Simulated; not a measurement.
**Quick settings and what they miss: MgNi3B (P1, 5 atoms in the cell)**

Self-consistent single point.

```xyz
5
Lattice="3.8624 0.0000 0.0000 0.0000 3.8624 0.0000 0.0000 0.0000 3.8624" Properties=species:S:1:pos:R:3 pbc="T T T"
Mg     1.9266     1.9508     1.9372
Ni     1.9336    -0.0286    -0.0133
Ni    -0.0037     1.9271     0.0284
Ni     0.0054    -0.0002     1.9190
B      0.0006     0.0132    -0.0088
```

Method of the run: LDA (PW92), PAW files made with PBE (plane waves).

Base settings: basis.ecutwfc = 30.9 Ry; kpoints.mp_grid.grid = 8 8 8; kpoints.mp_grid.shift = 0.5 0.5 0.5; hamiltonian.xc = lda; hamiltonian.pseudopotentials = {kind: paw} (the program's default PAW files); scf.occupations.method = cold; scf.occupations.width = 0.01 Ry.

Tight run (finer mesh or higher cutoff; not a proven limit): basis.ecutwfc: 30.9 Ry → 43.4 Ry; kpoints.mp_grid.grid: 8 8 8 → 11 11 11; scf.convergence.dr2_threshold: default (1e-07 eV) → 1e-09 eV. It gave Fermi level (on the code's own zero) 13.14 eV; pressure -10.53 GPa; largest force (vector length) 0.237 eV/Å.

Quick runs, as changes from the base:
- A: the base itself
- B: basis.ecutwfc: 30.9 Ry → 21.7 Ry; hamiltonian.xc: lda → pbesol; scf.occupations.method: cold → gaussian; scf.occupations.width: 0.01 Ry → 0.0367 Ry; scf.convergence.dr2_threshold: default (1e-07 eV) → 0.001 eV [PBEsol]
- C: basis.ecutwfc: 30.9 Ry → 24.6 Ry; kpoints.mp_grid.grid: 8 8 8 → 2 2 2; hamiltonian.xc: lda → pbesol [PBEsol]
- D: basis.ecutwfc: 30.9 Ry → 24.6 Ry; kpoints.mp_grid.grid: 8 8 8 → 6 6 6; hamiltonian.xc: lda → pbesol [PBEsol]
- E: basis.ecutwfc: 30.9 Ry → 15.4 Ry
- F: basis.ecutwfc: 30.9 Ry → 18.4 Ry; kpoints.mp_grid.grid: 8 8 8 → 3 3 3; scf.occupations.method: cold → fermi_dirac; scf.occupations.width: 0.01 Ry → 0.0147 Ry

Energies are extrapolated to zero smearing width, which holds to low order in the width alone.

Dashes: energy of B, C, D, another energy zero; time of C, D, F, under 30 s.

† marks runs with another functional, U, potentials or spin treatment: their distance from the tight run is not a convergence error alone.

The count of work is k-points × plane waves × bands × iterations; it is no time. Core times come from one kind of shared machine and are given to one figure; runs under 30 s give none.

Pressures in the table are the program's without its Pulay estimate, at a fixed set of plane waves; the tight run's value above holds the estimate.

The starting cell comes from a database of computed structures (which also holds hypothetical and non-ambient phases and stackings), without a prior relaxation at this level. Its atoms were displaced at random from the sites of space group no. 221. Spin polarisation is off. In the base run, with a pressure of about -11 GPa the cell is away from its equilibrium volume at this level.

```csv
run,energy less tight (meV/atom),pressure less tight (GPa),largest miss in a force vector (eV/Å),count of work / tight,core time / tight (rough)
A,0.9,-0.05,0.004,0.20,0.2
B†,–,-26.72,0.027,0.073,0.1
C†,–,1.80,0.053,0.0021,–
D†,–,-1.16,0.018,0.058,–
E,7777.0,-519.42,0.216,0.060,0.1
F,1761.2,-146.72,0.053,0.0042,–
```

Among the runs at the tight run's level, the energy misses run from 0.9 to 7777.0 meV/atom.

Keys are those of the program.
